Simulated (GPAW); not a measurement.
# Magnetic state of 1 ML Fe on W(001), 3 substrate layers from several starts

Aim: find out whether 1 ML Fe on W(001), 3 substrate layers carries moments, and which collinear order costs least.

Program: GPAW 26.7.0. Level of theory: PBE; plane waves with GPAW's PAW setups, scalar-relativistic. Results are calculated unless marked as measured.

## 1. The starting structure

The cell holds 4 atoms: 3 W and 1 Fe. Its edges and angles: a = 3.165 Å, b = 3.165 Å, c = 18.547 Å, α = 90.0°, β = 90.0°, γ = 90.0°. pseudomorphic film on the substrate's lattice, hard-sphere layer spacings, unrelaxed, 14 A of vacuum. Vacuum lies along c.

As a file:

```
W Fe
1.0
     3.16469    0.00000    0.00000
     0.00000    3.16469    0.00000
     0.00000    0.00000   18.54712
W Fe
3 1
Cartesian
  0.0000 0.0000 7.0000
  1.5823 1.5823 8.5823
  0.0000 0.0000 10.1647
  1.5823 1.5823 11.5471
```

## 2. Order 1, typed as ferro +

The parallel start comes first: it fits the smallest cell, keeps the most symmetry and shows whether parallel moments form.

Contents of order1.py:

```python
import json
import numpy as np
from ase import Atoms
from ase.parallel import paropen, parprint
from gpaw import GPAW

atoms = Atoms(['W', 'W', 'W', 'Fe'],
    cell=[[3.16469, 0.0, 0.0],
         [0.0, 3.16469, 0.0],
         [0.0, 0.0, 18.547121]],
    scaled_positions=[[0.0, 0.0, 0.377417],
         [0.5, 0.5, 0.462732],
         [0.0, 0.0, 0.548047],
         [0.5, 0.5, 0.622583]],
    pbc=True,
    magmoms=[0.0, 0.0, 0.0, 2.8])
atoms.calc = GPAW(mode={'name': 'pw', 'ecut': 500},
    xc='PBE',
    kpts={'size': (10, 10, 1), 'gamma': True},
    occupations={'name': 'fermi-dirac', 'width': 0.05},
    convergence={'density': 1e-05, 'energy': 1e-05},
    maxiter=250,
    symmetry={'tolerance': 1e-4},
    txt='order1.txt')
e = atoms.get_potential_energy(force_consistent=True)
res = {'free_energy': e, 'energy_sigma0': atoms.get_potential_energy(), 'fermi_energy': atoms.calc.get_fermi_level()}
res['moments'] = atoms.get_magnetic_moments().tolist()
res['total'] = atoms.get_magnetic_moment()
parprint('site moments (muB):', np.round(res['moments'], 3))
parprint(f"total moment: {res['total']:.3f} muB")
parprint(f'free energy: {e:.6f} eV')
atoms.calc.write('order1.gpw')
with paropen('results.json', 'w') as f:
    json.dump(res, f)
```

Started as:

```sh
> OMP_NUM_THREADS=1 mpirun -n 4 gpaw python order1.py > order1.log
```

Output:

```text
site moments (muB): [-0.355  0.036 -0.279  2.268]
total moment: 1.549 muB
free energy: -39.163476 eV

--- order1.txt ---
Input parameters:
  mode=PW(ecut=500),
  convergence={'density': 1e-05, 'energy': 1e-05},
  kpts=MonkhorstPack(size=(10, 10, 1), gamma=True),
  maxiter=250,
  occupations=Occupations(name='fermi-dirac', width=0.05),
  symmetry=Symmetry(tolerance=0.0001),
  xc=XC(name='PBE')

Diagonalizing LCAO Hamiltonian
Converting LCAO to pw mode
   .-------.
  /|       |
 * |       |
 | |       |
 | |       |
 | |       |
 | |       |
 | |       |
 | |       |
 | |       |
 | |  Fe   |
 | |       |
 W |       |
 | |  W    |
 | |       |
 | |       |
 W |       |
 | |       |
 | |       |
 | |       |
 | |       |
 | |       |
 | |       |
 | .-------.
 |/       /
 *-------*

Atoms  # Å, Bohr magnetons
|   | symbol |        x |        y |         z |    initial magnetic moments |
|---|--------|----------|----------|-----------|-----------------------------|
| 0 |      W | 0.000000 | 0.000000 |  6.999999 | ( 0.0000,  0.0000,  0.0000) |
| 1 |      W | 1.582345 | 1.582345 |  8.582346 | ( 0.0000,  0.0000,  0.0000) |
| 2 |      W | 0.000000 | 0.000000 | 10.164694 | ( 0.0000,  0.0000,  0.0000) |
| 3 |     Fe | 1.582345 | 1.582345 | 11.547122 | ( 0.0000,  0.0000,  2.8000) |

Unit cell  # Å
| periodic |        x |        y |         z |   lengths |    angles |
|----------|----------|----------|-----------|-----------|-----------|
|      yes | 3.164690 | 0.000000 |  0.000000 |  3.164690 | 90.000000 |
|      yes | 0.000000 | 3.164690 |  0.000000 |  3.164690 | 90.000000 |
|      yes | 0.000000 | 0.000000 | 18.547121 | 18.547121 | 90.000000 |

Number of symmetries: 8

BZ-sampling:
  Number of BZ points: 100
  Number of IBZ points: 21

  Monkhorst-Pack size: [10, 10, 1]
  Monkhorst-Pack shift: [0.05, 0.05, 0.0]

K-points  # in reciprocal-cell coordinates
|     |                                coordinates |     weight |
|-----|--------------------------------------------|------------|
|   0 | (  0.00000000,   0.00000000,   0.00000000) | 0.01000000 |
|   1 | (  0.10000000,   0.00000000,   0.00000000) | 0.04000000 |
|   2 | (  0.10000000,   0.10000000,   0.00000000) | 0.04000000 |
|   3 | (  0.20000000,   0.00000000,   0.00000000) | 0.04000000 |
|   4 | (  0.20000000,   0.10000000,   0.00000000) | 0.08000000 |
|   5 | (  0.20000000,   0.20000000,   0.00000000) | 0.04000000 |
|   6 | (  0.30000000,   0.00000000,   0.00000000) | 0.04000000 |
|   7 | (  0.30000000,   0.10000000,   0.00000000) | 0.08000000 |
|   8 | (  0.30000000,   0.20000000,   0.00000000) | 0.08000000 |
|   9 | (  0.30000000,   0.30000000,   0.00000000) | 0.04000000 |
| ... |                                            |            |
|  20 | (  0.50000000,   0.50000000,   0.00000000) | 0.01000000 |

Plane wave coefficients: 4760
Cutoff: 500.0 eV

Spin-components: 2 (collinear spins)
Bands:           36
Projectors:      24
Spin-degeneracy: 1
Datatype:        complex128

Parallelization:
  kpt:    4
  domain: 1
  band:   1

Density:
  Valence electrons: 50.0
  Components: 2
  Grid points: [18 18 96]
  Charge: 0.0  # |e|

Potential:
  Grid points: [18 18 96]

species:
  W:
    name:    Tungsten
    Z:       74.0
    valence: 14
    core:    60
    charge:  0.0  # [|e|]
    compensation charges:
      type: gauss
      rc: 0.40  # [Å]
      lmax: 2
    cutoffs:
      filter: 2.36  # [Å]
      core: 3.02  # [Å]
    projectors
    | kind |    occ | energy [eV] | rcut [Å] |
    |------|--------|-------------|----------|
    |   5s |  2.000 |     -78.830 |    1.344 |
    |   6s |  2.000 |      -5.697 |    1.344 |
    |   5p |  6.000 |     -43.233 |    1.355 |
    |   6p |  0.000 |      -1.367 |    1.355 |
    |   5d |  4.000 |      -4.494 |    1.228 |
    |    d |        |      22.717 |    1.228 |

    Using partial waves for W as LCAO basis

  Fe:
    name:    Iron
    Z:       26.0
    valence: 8
    core:    18
    charge:  0.0  # [|e|]
    compensation charges:
      type: gauss
      rc: 0.33  # [Å]
      lmax: 2
    cutoffs:
      filter: 2.06  # [Å]
      core: 2.67  # [Å]
    projectors
    | kind |    occ | energy [eV] | rcut [Å] |
    |------|--------|-------------|----------|
    |   4s |  2.000 |      -5.291 |    1.164 |
    |   4p |  0.000 |      -1.326 |    1.058 |
    |   3d |  6.000 |      -7.505 |    1.058 |
    |    s |        |      21.920 |    1.164 |
    |    p |        |      25.885 |    1.058 |
    |    d |        |      19.706 |    1.058 |

    Using partial waves for Fe as LCAO basis

Reference energy: -1350934.469565  # eV

eigensolver:
  PPCG
  Converge bands: occupied
  niter=2

density mixing:
  MSR1-Mixer
  Pratt-step length: 0.05
  Maximum mixing coefficient: 0.75
  Old densities: 10
  SVD Regularization: 0.005
  Good broyden scale: 1.0
  Trust region scale: 1.0
  Backstep threshold: 4.0
  History deletion threshold: 6.0
  Fourier metric: weight=20.0, sigma=0.015

occupation numbers:
  Fermi-Dirac:
    width: 0.0500  # eV

poisson solver:
  ecut: 4000.0  # eV

xc functional:
  name: PBE with 2 nearest neighbor stencil

convergence criteria:
- Maximum integral of absolute [dens]ity change: 1e-05 electrons / valence electron
- Maximum [total energy] change in last 3 cyles: 1e-05 eV / valence electron
- Maximum integral of absolute [eigenst]ate change: 4e-08 eV^2 / valence electron
maximum number of iterations: 250

SCF iterations
|iter     |      energy | eigst |  dens |  magmom |
|---------|-------------|-------|-------|---------|
|iter:   1|       0s |  -42.086151 | +0.11 |       |  +2.8037|
|iter:   2|       3s |  -44.744791 | -0.96 | -0.85 |  +2.7514|
|iter:   3|       7s |  -40.379262 | -1.48 | -0.82 |  +2.7602|
|iter:   4|      11s |  -39.736362 | -1.37 | -1.03 |  +2.6514|
|iter:   5|      14s |  -39.340769 | -1.78 | -1.06 |  +2.5215|
|iter:   6|      18s |  -39.179079 | -2.08 | -1.21 |  +2.4426|
|iter:   7|      22s |  -39.132815 | -2.04 | -1.29 |  +2.3130|
|iter:   8|      26s |  -39.085422 | -2.50 | -1.40 |  +2.2344|
|iter:   9|      29s |  -39.112225 | -2.78 | -1.59 |  +2.1052|
|iter:  10|      33s |  -39.122309 | -3.32 | -1.70 |  +1.9828|
|iter:  11|      37s |  -39.151417 | -3.08 | -1.93 |  +1.8607|
|iter:  12|      40s |  -39.136829 | -3.55 | -1.86 |  +1.8056|
|iter:  13|      44s |  -39.138824 | -4.43 | -2.30 |  +1.7524|
|iter:  14|      48s |  -39.141699 | -4.41 | -2.53 |  +1.6742|
|iter:  15|      51s |  -39.144249 | -3.99 | -2.56 |  +1.6114|
|iter:  16|      55s |  -39.144585 | -4.20 | -2.49 |  +1.5702|
|iter:  17|      59s |  -39.144725c| -4.85 | -2.61 |  +1.5518|
|iter:  18|      63s |  -39.144916c| -5.30 | -3.20 |  +1.5435|
|iter:  19|      66s |  -39.144965c| -5.88 | -3.41 |  +1.5443|
|iter:  20|      70s |  -39.144924c| -6.25 | -3.68 |  +1.5467|
|iter:  21|      74s |  -39.144916c| -6.97 | -3.81 |  +1.5482|
|iter:  22|      77s |  -39.144916c| -7.67c| -4.31 |  +1.5482|
|iter:  23|      81s |  -39.144911c| -7.87c| -4.46 |  +1.5482|
|iter:  24|      84s |  -39.144907c| -7.65c| -4.39 |  +1.5487|
|iter:  25|      86s |  -39.144908c| -7.97c| -4.81 |  +1.5487|
|iter:  26|      88s |  -39.144907c| -8.36c| -4.76 |  +1.5487|
|iter:  27|      89s |  -39.144907c| -8.64c| -5.33c|  +1.5487|

Converged in 27 steps
Energy contributions relative to reference atoms: (reference = -1350934.469565)

Energy contributions:
  Kinetic:          -1.975955
  Coulomb:          -4.442532
  Zero:             -0.029889
  External:          0.000000
  Xc:              -32.677963
  Entropy:          -0.037138
  Spinorbit:         0.000000
  ----------------------------
  Free energy:     -39.163476
  Extrapolated:    -39.144907

dipole moment: (-23.590276, -23.590276, -0.009817)  # |e|*Ang

Total magnetic moment: (0.000000, 0.000000, 1.548700)

Local magnetic moments
|        x |        y |         z |
|----------|----------|-----------|
| 0.000000 | 0.000000 | -0.355046 |  # W    0
| 0.000000 | 0.000000 |  0.036445 |  # W    1
| 0.000000 | 0.000000 | -0.279155 |  # W    2
| 0.000000 | 0.000000 |  2.268012 |  # Fe   3

Fermi level: 1.618
Eigenvalues  # (at kpt = [0.000, 0.000, 0.000])
| band index |      eig [eV] | occ [0-1] |      eig [eV] | occ [0-1] |
|------------|---------------|-----------|---------------|-----------|
|          0 |       -72.234 |     1.000 |       -72.356 |     1.000 |
|        ... |               |           |               |           |
|         18 |        -0.445 |     1.000 |         0.723 |     1.000 |
|         19 |        -0.445 |     1.000 |         0.723 |     1.000 |
|         20 |        -0.199 |     1.000 |         0.851 |     1.000 |
|         21 |         0.151 |     1.000 |         1.168 |     1.000 |
|         22 |         0.154 |     1.000 |         1.182 |     1.000 |
|         23 |         0.843 |     1.000 |         1.234 |     1.000 |
|         24 |         0.843 |     1.000 |         1.234 |     1.000 |
|         25 |         1.449 |     0.967 |         1.955 |     0.001 |
|         26 |         1.607 |     0.557 |         2.156 |     0.000 |
|         27 |         2.094 |     0.000 |         2.180 |     0.000 |
|         28 |         2.094 |     0.000 |         2.180 |     0.000 |
|         29 |         2.693 |     0.000 |         3.015 |     0.000 |
|         30 |         3.810 |     0.000 |         3.746 |     0.000 |
|         31 |         4.305 |     0.000 |         4.476 |     0.000 |
|         32 |         4.763 |     0.000 |         4.697 |     0.000 |
|         33 |         4.763 |     0.000 |         4.697 |     0.000 |
|        ... |               |           |               |           |
|         35 |         6.020 |     0.000 |         5.465 |     0.000 |

No gap
No difference between direct/indirect transitions
```

Run time: 98 s. Hardware: 4 MPI ranks of Arm Neoverse V1, shared host; peak memory 1.1 GiB.

Spin moment in the augmentation sphere by atom:

| atom | spin moment in the augmentation sphere (μB) |
| --- | --- |
| W1 | -0.36 |
| W2 | 0.04 |
| W3 | -0.28 |
| Fe4 | 2.27 |

Read from the output:

| Quantity | Value |
| --- | --- |
| magnetization | 1.549 μB |
| final state | ferromagnetic |

After 27 cycles the largest moment stands at 2.27 μB.

(Continued in part 2 of 2.)

[Logs and program files are shortened in this print: banners, set-up blocks, solver, clock and traceback lines can be left out without a mark of their own.]

[Logs are printed without paths, hosts, clocks, repeated set-up lines and the standing remarks that a program may print on its own settings, such as how far it seeks lower states.]

[Hosts, paths, dates, database ids (printed as entryN), source tags and the programs' standing remarks are cut or masked in the printed files.]

[Where a cell is said to come from a database of computed structures, the database is the Materials Project.]
